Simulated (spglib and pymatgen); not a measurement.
## Y$_{2}$ZnS$_{4}$: one structure

Input:

```
Y2ZnS4
1.0
   13.52320     0.00000     0.00000
    0.00000     7.88772     0.00000
    0.00000     0.00000     6.30446
Y Zn S
8 4 16
Direct
  0.00000   0.50000   0.00000
  0.50000   0.50000   0.50000
  0.50000   0.00000   0.50000
  0.00000   0.00000   0.00000
  0.73370   0.75000   0.00489
  0.26630   0.25000   0.99511
  0.76630   0.25000   0.50489
  0.23370   0.75000   0.49511
  0.90804   0.75000   0.58852
  0.09196   0.25000   0.41148
  0.59196   0.25000   0.08852
  0.40804   0.75000   0.91148
  0.90956   0.75000   0.22622
  0.09044   0.25000   0.77378
  0.59044   0.25000   0.72622
  0.40956   0.75000   0.27378
  0.56865   0.75000   0.75888
  0.43135   0.25000   0.24112
  0.93135   0.25000   0.25888
  0.06865   0.75000   0.74112
  0.83218   0.51537   0.75379
  0.16782   0.48463   0.24621
  0.66782   0.48463   0.25379
  0.33218   0.51537   0.74621
  0.33218   0.98463   0.74621
  0.66782   0.01537   0.25379
  0.16782   0.01537   0.24621
  0.83218   0.98463   0.75379
```

Q: What is the symmetry of this crystal? Give space group, standard cell and sites.

A: Orthorhombic, point group mmm, Pearson symbol oP28; the primitive cell holds 28 atoms. Sites, in one of the equivalent choices of origin:

Space group Pnma (No. 62); a = 13.5232 Å, b = 7.8877 Å, c = 6.3045 Å, α = β = γ = 90.00°

```tsv
atom	site	symmetry	x	y	z
Y	4a	-1	0.0000	0.0000	0.0000
Y	4c	.m.	0.2337	0.7500	0.4951
Zn	4c	.m.	0.0920	0.2500	0.4115
S	4c	.m.	0.0904	0.2500	0.7738
S	4c	.m.	0.4314	0.2500	0.2411
S	8d	1	0.1678	0.0154	0.2462
```

The structure is the DFT-relaxed one (GGA, GGA+U or r2SCAN) of Materials Project entry mp-1194113. Worked out with spglib and pymatgen to 0.01 Å.
